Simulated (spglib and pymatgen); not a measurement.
```yaml
crystal:
  lattice:
    - [8.49168, 0.00000, 0.00000]
    - [-4.24584, 7.35401, 0.00000]
    - [0.00000, 0.00000, 6.47787]
  atoms:
    - { symbol: Tb, position: [0.33333, 0.66667, 0.50000] }
    - { symbol: Tb, position: [0.66667, 0.33333, 0.50000] }
    - { symbol: Tb, position: [0.66667, 0.33333, 0.00000] }
    - { symbol: Tb, position: [0.33333, 0.66667, 0.00000] }
    - { symbol: Tb, position: [0.77648, 0.00000, 0.25000] }
    - { symbol: Tb, position: [0.22352, 0.00000, 0.75000] }
    - { symbol: Tb, position: [0.77648, 0.77648, 0.75000] }
    - { symbol: Tb, position: [0.22352, 0.22352, 0.25000] }
    - { symbol: Tb, position: [0.00000, 0.77648, 0.25000] }
    - { symbol: Tb, position: [0.00000, 0.22352, 0.75000] }
    - { symbol: Si, position: [0.41014, 0.00000, 0.25000] }
    - { symbol: Si, position: [0.58986, 0.00000, 0.75000] }
    - { symbol: Si, position: [0.41014, 0.41014, 0.75000] }
    - { symbol: Si, position: [0.58986, 0.58986, 0.25000] }
    - { symbol: Si, position: [0.00000, 0.41014, 0.25000] }
    - { symbol: Si, position: [0.00000, 0.58986, 0.75000] }
    - { symbol: C, position: [0.00000, 0.00000, 0.50000] }
    - { symbol: C, position: [0.00000, 0.00000, 0.00000] }
```

**Question.** Compute the reciprocal basis b1, b2, b3 (a_i·b_j = 2π δ_ij).

**Answer.** rows in 1/Å:
```
0.7399  0.4272  0.0000
0.0000  0.8544  0.0000
0.0000  0.0000  0.9699
```

Zone volume 0.6132 Å⁻³.

**Question.** Reduce the Γ-centred 6×6×8 Monkhorst–Pack mesh by symmetry and time reversal: how many points are left?

**Answer.** 35 of 288.

Coordinates from mp-1105676 of the Materials Project (computed, not measured). Worked out with spglib and pymatgen to 0.01 Å.
